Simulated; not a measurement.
# Computed paths: Al vacancy in LiAl3 (Pm-3m), neutral cell

Defect: Al vacancy in LiAl3 (Pm-3m), neutral cell. Level of theory: PBE, PAW (plane waves to 420 eV).

32-site cell at the relaxed PBE lattice, a 2×2×2 k-point mesh shifted by half a step, smearing 0.10 eV, spin-restricted, no finite-size correction. Energies are static. The host's phase is taken as given; its stability against other phases was not computed. Forms of the defect that were not tried may lie lower. The order of the sites in energy changes with the mesh.

Barriers: single points on a 4×4×4 k-point mesh shifted by half a step at the bands' geometries (they differ from the bands' own by up to 0.10 eV, and are uncertain by about as much).

```csv
Route,Start site over the lowest site run (eV),Hop (Å),Forward barrier (eV),Backward barrier (eV),Neighbours at the start,Neighbours at the saddle,Saddle order,"Forward, on the band's own sampling (eV)"
"Li moves across to the other sublattice, leaving an antisite beside a new vacancy",0.00,2.70,0.42,0.42,"4 Al at 2.79, 2 Al at 2.85, 4 Al at 2.89, Al at 2.94 Å","4 Al at 2.59, 2 Al at 3.07; 2 Li at 3.13 Å","not checked, on a symmetry element",0.33
a nearby Al atom hops onto the vacant site,0.00,2.76,0.64,0.64,"2 Al at 2.79, Al at 2.83, 2 Al at 2.86, Al at 2.87, Al at 2.89; 2 Li at 2.79, 2 Li at 2.84 Å","2 Al at 2.58, 2 Al at 3.06, 2 Al at 3.15; 2 Li at 2.61 Å","not checked, on a symmetry element",0.59
```

Paths come from nudged elastic bands with a climbing image. Of the routes that converged and passed our checks, the lowest saddle point lies 0.42 eV above the lowest of the sites run (Li moves across to the other sublattice, leaving an antisite beside a new vacancy); other sites, such as split forms, and other routes may lie lower. A band can be held on a symmetry element, so unchecked saddle points there may be too high.

The whole set of runs took about 0.29 core-hours (a rough figure).
